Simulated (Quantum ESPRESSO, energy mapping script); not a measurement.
# LiMnTe2: exchange couplings from total energies, part 3 of 3

Wanted: the magnetic order of LiMnTe2, its couplings and an estimate of its ordering temperature, by PBE+U (4 eV), QE, GBRV.

PBE with U = 4 eV on Mn d, ortho-atomic projectors; plane waves, U on orthogonalised atomic orbitals unless named otherwise, collinear spin, no spin–orbit coupling.

So far. Step 7 (Order 5: parallel, cell C of 12 atoms): The run ends ferromagnetic. For each magnetic atom its energy differs from the parallel run of the first cell by -1.59 meV, an error that one common reference would have brought in. Step 8 (Uncompensated ++− start in cell C (12 atoms)): The run ends ferrimagnetic, 74.32 meV a magnetic atom above the parallel order of its cell (energies taken at zero occupation width, not the printed F).

### Step 9. Order 7: parallel, cell D of 8 atoms

Level of this step: PBE with U = 4 eV on Mn d, ortho-atomic projectors, GBRV potentials (Quantum ESPRESSO).

The parallel order again, as the reference for this cell.

pw.in

```
&control
  calculation = 'scf'
  prefix = 'pw'
  outdir = './tmp/'
  pseudo_dir = './pseudo/'
  verbosity = 'low'
/
&system
  ibrav = 0
  nat = 8
  ntyp = 3
  ecutwfc = 45
  ecutrho = 360
  nbnd = 47
  occupations = 'smearing'
  smearing = 'fd'
  degauss = 0.00367493
  nspin = 2
  starting_magnetization(1) = 0.3000
/
&electrons
  conv_thr = 2.0e-08
  electron_maxstep = 120
  mixing_beta = 0.3
  mixing_mode = 'plain'
/
ATOMIC_SPECIES
  Mn 54.9380 Mn.upf
  Li 6.9400 Li.upf
  Te 127.6000 Te.upf
CELL_PARAMETERS angstrom
  -4.24067594 0.00000000 0.00000000
  0.00000000 0.00000000 -7.21349300
  0.00000000 -7.34506618 0.00000000
ATOMIC_POSITIONS crystal
  Mn 0.50000000 0.65123000 0.16666667
  Mn 0.00000000 0.65123000 0.66666667
  Li 0.50000000 0.20302900 0.50000000
  Li 0.00000000 0.20302900 0.00000000
  Te 0.50000000 0.00269800 0.16666667
  Te 0.00000000 0.00269800 0.66666667
  Te 0.00000000 0.49034300 0.33333333
  Te 0.50000000 0.49034300 0.83333333
K_POINTS automatic
  7 4 4 0 0 0
HUBBARD {ortho-atomic}
U Mn-3d 4
```

Launch:

```console
$ OMP_NUM_THREADS=1 mpirun -n 4 pw.x -nk 4 -in pw.in > pw.out
```

The log of the run:

```text
[banner, memory and clock lines left out]
Program PWSCF v.7.5 starts
[...]
unit-cell volume          =    1516.2577 (a.u.)^3
     number of atoms/cell      =            8
[...]
number of electrons       =        60.00
     number of Kohn-Sham states=           47
     kinetic-energy cutoff     =      45.0000  Ry
     charge density cutoff     =     360.0000  Ry
[...]
The total energy is F=E-TS. E is the sum of the following terms:
     one-electron contribution =    -420.78656620 Ry
     hartree contribution      =     221.29960103 Ry
     xc contribution           =    -117.99048828 Ry
     ewald contribution        =    -240.01303090 Ry
     Hubbard energy            =       0.11360792 Ry
     total magnetization       =     8.39 Bohr mag/cell
     absolute magnetization    =    10.62 Bohr mag/cell
     convergence has been achieved in  16 iterations
[key lines of the parts left out:]
!    total energy              =    -557.37966436 Ry
the Fermi energy is     4.6046 ev
```

Wall time 3.9 min (4 MPI ranks of Arm Neoverse V1, shared host); peak memory 1.7 GiB; 16 min of CPU time.

The run ends ferromagnetic. For each magnetic atom its energy differs from the parallel run of the first cell by -2.80 meV, an error that one common reference would have brought in.

### Step 10. Run 8 (compensated +−; cell D, 8 atoms)

This order reverses 4 of the 6 neighbours at 4.24 Å, 0 of the 2 neighbours at 7.21 Å and 4 of the 6 neighbours at 7.34 Å, counted for an average magnetic atom.

pw.in: that of step 9 with these lines changed.

```diff
@@ -10,6 +10,6 @@
   nat = 8
-  ntyp = 3
+  ntyp = 4
   ecutwfc = 45
   ecutrho = 360
-  nbnd = 47
+  nbnd = 42
   occupations = 'smearing'
@@ -19,2 +19,3 @@
   starting_magnetization(1) = 0.3000
+  starting_magnetization(2) = -0.3000
 /
@@ -27,3 +28,4 @@
 ATOMIC_SPECIES
-  Mn 54.9380 Mn.upf
+  Mn1 54.9380 Mn.upf
+  Mn2 54.9380 Mn.upf
   Li 6.9400 Li.upf
@@ -35,4 +37,4 @@
 ATOMIC_POSITIONS crystal
-  Mn 0.50000000 0.65123000 0.16666667
-  Mn 0.00000000 0.65123000 0.66666667
+  Mn1 0.50000000 0.65123000 0.16666667
+  Mn2 0.00000000 0.65123000 0.66666667
   Li 0.50000000 0.20302900 0.50000000
@@ -46,2 +48,3 @@
 HUBBARD {ortho-atomic}
-U Mn-3d 4
+U Mn1-3d 4
+U Mn2-3d 4
```

The log of the run:

```text
[banner, memory and clock lines left out]
Program PWSCF v.7.5 starts
[...]
unit-cell volume          =    1516.2577 (a.u.)^3
     number of atoms/cell      =            8
[...]
number of electrons       =        60.00
     number of Kohn-Sham states=           42
     kinetic-energy cutoff     =      45.0000  Ry
     charge density cutoff     =     360.0000  Ry
[...]
The total energy is F=E-TS. E is the sum of the following terms:
     one-electron contribution =    -420.94361112 Ry
     hartree contribution      =     221.47019675 Ry
     xc contribution           =    -117.99198206 Ry
     ewald contribution        =    -240.01303090 Ry
     Hubbard energy            =       0.11372252 Ry
     total magnetization       =    -0.00 Bohr mag/cell
     absolute magnetization    =    10.17 Bohr mag/cell
     convergence has been achieved in  16 iterations
[key lines of the parts left out:]
!    total energy              =    -557.36863784 Ry
the Fermi energy is     4.4748 ev
```

The job ended after 3.5 min (4 MPI ranks; peak memory 1.8 GiB).

The run ends antiferromagnetic, 78.91 meV a magnetic atom above the parallel order of its cell (energies taken at zero occupation width, not the printed F).

### Step 11. Mapping onto a Heisenberg model

Each energy difference is a sum of couplings weighted by the pairs that the order reverses. A few near shells are fitted to the differences by least squares. Energies are those extrapolated to zero occupation width, not the free energies F.

Energies from the parallel order of the same cell:

| order | atoms | energy (meV a magnetic atom) | moments (μB) | moments kept as typed | opposed neighbours at 4.24, 7.21, 7.34 Å |
| --- | --- | --- | --- | --- | --- |
| parallel in cell A | 8 | 0.00 | 4.31 | yes | 0, 0, 0 |
| compensated +− in cell A | 8 | 67.81 | 4.30 | yes | 4, 2, 4 |
| parallel in cell B | 8 | 0.00 | 4.31 | yes | 0, 0, 0 |
| compensated +− in cell B | 8 | 41.72 | 4.32 | yes | 0, 2, 0 |
| parallel in cell C | 12 | 0.00 | 4.31 | yes | 0, 0, 0 |
| uncompensated ++− in cell C | 12 | 74.32 | 4.29 to 4.32 | yes | 4, 0, 0 |
| parallel in cell D | 8 | 0.00 | 4.31 | yes | 0, 0, 0 |
| compensated +− in cell D | 8 | 78.91 | 4.30 | yes | 4, 0, 4 |

The Heisenberg fit (each pair counts twice, positive J is ferromagnetic):

| pair | distance (Å) | neighbours | J (meV) |
| --- | --- | --- | --- |
| Mn–Mn | 4.24 | 6 | 9.29 |
| Mn–Mn | 7.21 | 2 | 6.03 |
| Mn–Mn | 7.34 | 6 | -1.63 |

These orders cannot tell some unfitted shells from fitted ones: the value at 4.24 Å holds J(4.24) + J(8.48) and the value at 7.34 Å holds J(7.34) − J(8.48); other unfitted shells add to the values wholly or in part.

Adding the shell at 8.37 Å gives 6.0, 0.53, 0.57 and 1.7 meV, an exact solve that tests nothing.

Limits of this fit: it misses the energies by up to 18 meV, so no temperature is drawn.

### Step 12. Outcome

- lowest order tried: parallel
- largest fitted value (a combination of shells), Mn–Mn at 4.24 Å: 9.29 meV

Of the orders tried, LiMnTe2 prefers parallel moments under PBE+U (4 eV), QE, GBRV. The largest fitted value is 9.3 meV, at 4.24 Å. It is a combination of shells that these orders cannot split, so neither its size nor its sign can be laid on that pair alone. The orders also reverse pairs at 8.37 and 8.48 Å, which are not fitted, so the fitted values hold their part too. With 4 differences for 3 couplings the fit misses by 18 meV at most, which is not small: farther shells, terms beyond the Heisenberg form or the mesh can cause that. In the fitted orders moments change by up to 0.39 % against the parallel run of the same cell, so their size stays put. Every order is gapless on its mesh at this level. In a metal exchange reaches farther, and a short model of fixed moments is less apt.

[Logs and program files are shortened in this print: banners, set-up blocks, solver, clock and traceback lines can be left out without a mark of their own.]

[Logs are printed without paths, hosts, clocks, repeated set-up lines and the standing remarks that a program may print on its own settings, such as how far it seeks lower states.]

[Hosts, paths, dates, database ids (printed as entryN), source tags and the programs' standing remarks are cut or masked in the printed files.]

[Where a cell is said to come from a database of computed structures, the database is the Materials Project.]
